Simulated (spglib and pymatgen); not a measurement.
## CeGa3Pt: one structure

An unreduced description of a crystal follows.

```yaml
crystal:
  lattice:
    - [0.10991, 2.75472, 8.12502]
    - [2.19224, 3.60955, -0.15445]
    - [-2.80775, -0.99903, -5.38681]
  atoms:
    - { symbol: Ce, position: [0.34242, 0.46606, 0.13183] }
    - { symbol: Ga, position: [0.72787, 0.85151, 0.28818] }
    - { symbol: Ga, position: [0.95697, 0.08061, 0.97548] }
    - { symbol: Ga, position: [0.09242, 0.71606, 0.38183] }
    - { symbol: Pt, position: [0.59242, 0.21606, 0.88183] }
```

Reduce this cell to its standard setting and name the space group.

Tetragonal, point group -42m, Pearson symbol tI10; the primitive cell holds 5 atoms. Sites, in one of the equivalent choices of origin:

Space group I-4m2 (No. 119); a = b = 4.2260 Å, c = 10.7647 Å, α = β = γ = 90.00°

```
atom  site  symmetry       x       y       z
----  ----  --------  ------  ------  ------
Ce      2a      -4m2  0.0000  0.0000  0.0000
Ga      4e      2mm.  0.0000  0.0000  0.3854
Ga      2c      -4m2  0.0000  0.5000  0.2500
Pt      2d      -4m2  0.5000  0.0000  0.2500
```

Structure: Materials Project mp-1226576, relaxed with DFT. Analysis: spglib and pymatgen, 0.01 Å.
